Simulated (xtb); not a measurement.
C₂H₄AlFO₂, SMILES CC(=O)[O][AlH][F]. All values are semi-empirical tight-binding results from xtb (GFN2-xTB unless named), good for trends rather than for accurate numbers. Geometry: GFN2-xTB. The structure was generated by enumeration; whether it is a known compound was not checked. Other conformers were not sampled.

Optimised geometry:

```xyz
10

Al    -0.9197     1.2910     0.1199
F     -1.0846     1.8339     1.6631
H     -1.6076     1.9788    -1.0113
O      0.0044    -0.0555    -0.1925
C      0.8525    -1.0221    -0.5792
C      0.4304    -2.3905    -0.1202
O      1.8298    -0.7750    -1.2200
H      1.1716    -3.1259    -0.4187
H     -0.5338    -2.6349    -0.5625
H      0.3172    -2.3873     0.9621
```

For metal compounds this method's bond lengths and energies can be far off.

Estimate the properties. (Estimate from the structure and the level; the computed values follow.)


The orbital gap is 4.58 eV, the zero-point energy is 37.1 kcal/mol and the G − E(el) at 298.15 K (modified RRHO) is 16.2 kcal/mol.

Computed atomic charges and the Wiberg bond orders between heavy atoms:
charges (e) Al1 0.49, F2 -0.24, H3 -0.05, O4 -0.31, C5 0.38, C6 -0.15, O7 -0.36, H8 0.08, H9 0.08, H10 0.09. Bond orders Al1–F2 1.27, Al1–O4 1.24, O4–C5 1.05, C5–C6 0.99, C5–O7 1.82.
